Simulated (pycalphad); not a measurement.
Source of the numbers: pycalphad with the COST 507 light-alloy database (1999); pressure 1 atm. The data set is of 1999 and partly superseded. Not assessed as a whole: an extrapolation from subsystems, which can miss ternary compounds. Phase fractions are per mole of atoms.

### Question
Give the equilibrium state of Mg-3.55Cr-1.04Al-1.14Cu (at.%) at 877 °C.

### Answer
LIQUID, fraction 0.960, with 0.01 Cr, 0.61 Al, 1.2 Cu at.%; BCC_A2, fraction 0.040, with 88.7 Cr, 11.3 Al, <0.01 Cu at.%.

### Question
Give the equilibrium state of Mg-3.55Cr-1.04Al-1.14Cu (at.%) at 227 °C.

### Answer
```
T = 500.00 K, P = 101325 Pa, N = 1 mol of atoms
G = -18347 J/mol, H = 4584 J/mol, S = 45.86 J/(mol K)  (SER reference)
chemical potentials (J/mol): Mg -17789, Cr -15942, Al -47112, Cu -45683
phase             fraction      x(Mg)      x(Cr)      x(Al)      x(Cu)
HCP_A3              0.9200     0.9999   1.17e-05   6.44e-05   6.93e-06
BCC_A2              0.0355   4.01e-05     0.8057     0.1942      1e-14
CUMG2               0.0342     0.6667       none       none     0.3333
ALCR2               0.0103       none     0.6667     0.3333       none
```

Database names, with the compositions (at.%) that they take in these runs: CUMG2: Mg 67 Cu 33; ALCR2: Cr 67 Al 33. BCC_A2 is bcc; HCP_A3 is hcp. An entry "none" or "no" means that the model of the phase leaves that element out.
